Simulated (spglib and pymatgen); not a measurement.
```yaml
crystal:
  lattice:
    - [3.87249, -5.46739, 0.00000]
    - [3.87249, 5.46739, 0.00000]
    - [-3.86366, 0.00000, 5.46642]
  atoms:
    - { symbol: Na, position: [0.49620, 0.50380, 0.00000] }
    - { symbol: Na, position: [0.02470, 0.97530, 0.50000] }
    - { symbol: Na, position: [0.44370, 0.97670, 0.97360] }
    - { symbol: Na, position: [0.02330, 0.55630, 0.02640] }
    - { symbol: Sr, position: [0.49520, 0.50480, 0.50000] }
    - { symbol: Si, position: [0.96080, 0.03920, 0.00000] }
    - { symbol: Si, position: [0.96150, 0.43090, 0.46460] }
    - { symbol: Si, position: [0.56910, 0.03850, 0.53540] }
    - { symbol: O, position: [0.97750, 0.24650, 0.23850] }
    - { symbol: O, position: [0.75350, 0.02250, 0.76150] }
    - { symbol: O, position: [0.83810, 0.77190, 0.97090] }
    - { symbol: O, position: [0.22810, 0.16190, 0.02910] }
    - { symbol: O, position: [0.83440, 0.57500, 0.37580] }
    - { symbol: O, position: [0.42500, 0.16560, 0.62420] }
    - { symbol: O, position: [0.23100, 0.57720, 0.70040] }
    - { symbol: O, position: [0.42280, 0.76900, 0.29960] }
    - { symbol: O, position: [0.76310, 0.23690, 0.50000] }
```

Task: Give it as an XYZ file.

Result: 
```xyz
17
Lattice="3.8725 -5.4674 0.0000 3.8725 5.4674 0.0000 -3.8637 0.0000 5.4664" Properties=species:S:1:pos:R:3 pbc="T T T"
Na     3.8725     0.0416     0.0000
Na     1.9407     5.1973     2.7332
Na     1.7388     2.9141     5.3221
Na     2.1425     2.9141     0.1443
Sr     1.9407     0.0525     2.7332
Si     3.8725    -5.0388     0.0000
Si     3.5970    -2.9010     2.5397
Si     0.2843    -2.9010     2.9267
O      3.8185    -3.9967     1.3037
O      0.0629    -3.9967     4.1627
O      2.4835    -0.3619     5.3074
O      1.3978    -0.3619     0.1591
O      4.0059    -1.4182     2.0543
O     -0.1246    -1.4182     3.4121
O      0.4236     1.8928     3.8287
O      3.4577     1.8928     1.6377
O      1.9407    -2.8769     2.7332
```

Structure: Materials Project mp-1105620, relaxed with DFT. (spglib and pymatgen; tolerance 0.01 Å.)
